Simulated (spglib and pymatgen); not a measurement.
**CaTcN₃ structure problem**

```
CELL_PARAMETERS angstrom
      6.10152    -1.81946     0.00000
      6.10152     1.81946     0.00000
     -1.74675     0.00000     6.19616
ATOMIC_POSITIONS crystal
  Ca 0.62007 0.62007 0.32760
  Ca 0.37993 0.37993 0.67240
  Tc 0.84524 0.84524 0.15046
  Tc 0.15476 0.15476 0.84954
  N  0.84369 0.84369 0.41878
  N  0.15631 0.15631 0.58122
  N  0.32035 0.32035 0.00886
  N  0.67965 0.67965 0.99114
  N  0.00191 0.00191 0.90142
  N  0.99809 0.99809 0.09858
```

Problem. Give the reciprocal lattice vectors (with 2π) and the volume of the Brillouin zone.

Solution. rows in 1/Å:
```
 0.5149  -1.7267   0.1452
 0.5149   1.7267   0.1452
 0.0000   0.0000   1.0140
```

Zone volume 1.803 Å⁻³.

Problem. Reduce the Γ-centred 13×13×7 Monkhorst–Pack mesh by symmetry and time reversal: how many points are left?

Solution. 322 of 1183.

Coordinates from mp-989638 of the Materials Project (computed, not measured). By spglib and pymatgen, symprec 0.01 Å.
